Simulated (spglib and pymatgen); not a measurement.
Cd(IO3)2: one structure

```cif
data_Cd4I8O24
_chemical_formula_sum 'Cd4 I8 O24'
_space_group_name_H-M_alt 'P212121'
_space_group_IT_number 19
_space_group_name_Hall 'P 2ac 2ab'
_cell_length_a 5.58086
_cell_length_b 5.85403
_cell_length_c 17.40754
_cell_angle_alpha 90.000
_cell_angle_beta 90.000
_cell_angle_gamma 90.000
loop_
_atom_site_label
_atom_site_type_symbol
_atom_site_symmetry_multiplicity
_atom_site_Wyckoff_symbol
_atom_site_fract_x
_atom_site_fract_y
_atom_site_fract_z
_atom_site_occupancy
Cd1 Cd 4 a 0.70900 0.17280 0.09380 1
I1 I 4 a 0.25240 0.22000 0.21000 1
I2 I 4 a 0.03710 0.63830 0.07730 1
O1 O 4 a 0.95860 0.39590 0.01580 1
O2 O 4 a 0.10800 0.00630 0.33880 1
O3 O 4 a 0.21680 0.31480 0.45330 1
O4 O 4 a 0.04390 0.02390 0.16360 1
O5 O 4 a 0.36110 0.37430 0.12490 1
O6 O 4 a 0.51500 0.03660 0.20890 1
```

Compute the powder pattern for Mo Kα radiation (λ = 0.71073 Å).

Simulated powder pattern, Mo Kα, λ = 0.71073 Å (kinematic, ideal powder, no thermal factors, no anomalous dispersion; the 30 strongest lines at most, above 1 %, up to 2θ = 45°):

```json
[
 {"2θ (°)": "9.89", "I/Imax (%)": "39", "hkl": "(013)"},
 {"2θ (°)": "10.14", "I/Imax (%)": "26", "hkl": "(103)"},
 {"2θ (°)": "10.36", "I/Imax (%)": "53", "hkl": "(111)"},
 {"2θ (°)": "11.13", "I/Imax (%)": "55", "hkl": "(112)"},
 {"2θ (°)": "11.89", "I/Imax (%)": "43", "hkl": "(104)"},
 {"2θ (°)": "12.31", "I/Imax (%)": "100", "hkl": "(113)"},
 {"2θ (°)": "13.79", "I/Imax (%)": "28", "hkl": "(114)"},
 {"2θ (°)": "13.95", "I/Imax (%)": "13", "hkl": "(020)"},
 {"2θ (°)": "14.07", "I/Imax (%)": "18", "hkl": "(006)"},
 {"2θ (°)": "14.14", "I/Imax (%)": "22", "hkl": "(021)"},
 {"2θ (°)": "15.63", "I/Imax (%)": "17", "hkl": "(023)"},
 {"2θ (°)": "15.87", "I/Imax (%)": "15", "hkl": "(106)"},
 {"2θ (°)": "16.39", "I/Imax (%)": "34", "hkl": "(211)"},
 {"2θ (°)": "16.89", "I/Imax (%)": "12", "hkl": "(212)"},
 {"2θ (°)": "17.69", "I/Imax (%)": "12", "hkl": "(213)"},
 {"2θ (°)": "18.36", "I/Imax (%)": "26", "hkl": "(124)"},
 {"2θ (°)": "18.76", "I/Imax (%)": "12", "hkl": "(214)"},
 {"2θ (°)": "19.32", "I/Imax (%)": "19", "hkl": "(117)"},
 {"2θ (°)": "19.68", "I/Imax (%)": "14", "hkl": "(125)"},
 {"2θ (°)": "20.27", "I/Imax (%)": "14", "hkl": "(220)"},
 {"2θ (°)": "20.81", "I/Imax (%)": "15", "hkl": "(222)"},
 {"2θ (°)": "21.19", "I/Imax (%)": "18", "hkl": "(126)"},
 {"2θ (°)": "22.31", "I/Imax (%)": "12", "hkl": "(019)"},
 {"2θ (°)": "22.37", "I/Imax (%)": "18", "hkl": "(131)+(224)"},
 {"2θ (°)": "23.17", "I/Imax (%)": "32", "hkl": "(217)"},
 {"2θ (°)": "23.98", "I/Imax (%)": "14", "hkl": "(304)"},
 {"2θ (°)": "25.44", "I/Imax (%)": "12", "hkl": "(029)"},
 {"2θ (°)": "26.12", "I/Imax (%)": "18", "hkl": "(232)"},
 {"2θ (°)": "27.85", "I/Imax (%)": "12", "hkl": "(324)+(2 0 10)"},
 {"2θ (°)": "32.47", "I/Imax (%)": "14", "hkl": "(1 1 13)+(3 0 10)"}
]
```

Structure: Materials Project mp-27640, relaxed with DFT. Analysis: spglib and pymatgen, 0.01 Å.
